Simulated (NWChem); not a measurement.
```
                 SMILES     formula       geometry optimised at
-  --------------------  ----------  --------------------------
A      O[SiH]1O[SiH2]O1     Si2H4O3  B3LYP/6-31G* (spherical d)
B       FC1=CO[Si@H]1Cl  C2H2ClFOSi         PBE-D3(BJ)/def2-SVP
C          [SiH2](C#C)O     C2H4OSi         PBE-D3(BJ)/def2-SVP
D  [Al]([F])([CH]=C)[F]    C2H3AlF2               PBE0/def2-SVP
```

### Question
Rank by dipole moment, lowest first, as NWChem gives it at N12/def2-SVP. Flexible species stand in one conformer each, which need not be the lowest.

### Answer
B (0.88 D), A (1.36 D), C (1.68 D), D (2.41 D)
